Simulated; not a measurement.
pentachlorodisilane (HCl5Si2), singlet, at a GFN2-xTB geometry; PBE0/STO-3G run with an electronic-structure code.

The program was given this input:
Input for the program:
```yaml
crystal:
  periodic: [false, false, false]
  atoms:
    - {symbol: Cl, position_ang: [1.89046147, -1.95679434, 0.61530951]}
    - {symbol: Si, position_ang: [1.41286310, -0.23583106, -0.30689028]}
    - {symbol: Cl, position_ang: [2.41863119, 1.27150779, 0.56293635]}
    - {symbol: Si, position_ang: [-0.88879953, 0.14194200, -0.21109408]}
    - {symbol: Cl, position_ang: [-1.62786709, 0.25563369, 1.66827887]}
    - {symbol: Cl, position_ang: [-1.34886418, 1.87407233, -1.15443683]}
    - {symbol: Cl, position_ang: [-1.87448790, -1.34741894, -1.16619750]}
    - {symbol: H, position_ang: [1.87926045, -0.33456197, -1.68835575]}
basis:
  gaussian:
    orbitals: STO-3G
hamiltonian:
  xc: pbe0
```

What the program printed (banner, timings and long lists left out):

```
Functional definition: PBE0
696 factors; integrals over basis functions are off by at most 2.9e-5 eV
mean field evaluation 1: about -77495.6297 eV, gradient 4.0e1 eV
mean field evaluation 2: about -77494.7472 eV, gradient 4.7e1 eV
mean field evaluation 4: about -77502.9891 eV, gradient 4.0e-1 eV
mean field evaluation 8: about -77503.0027 eV, gradient 3.1e-3 eV
mean field -77503.00267691 eV, -2848.1828149543 hartree, gradient 4.0e-5 eV, S^2 0.000000; 0 other end points of the search recorded, 0 dependent functions left out
reference -77503.00269591 eV, -2848.1828156526 hartree; 57, 57 occupied and 7, 7 virtual orbitals, 696 factors
Total energy: -77503.00269591 eV, -2848.1828156526 hartree
```
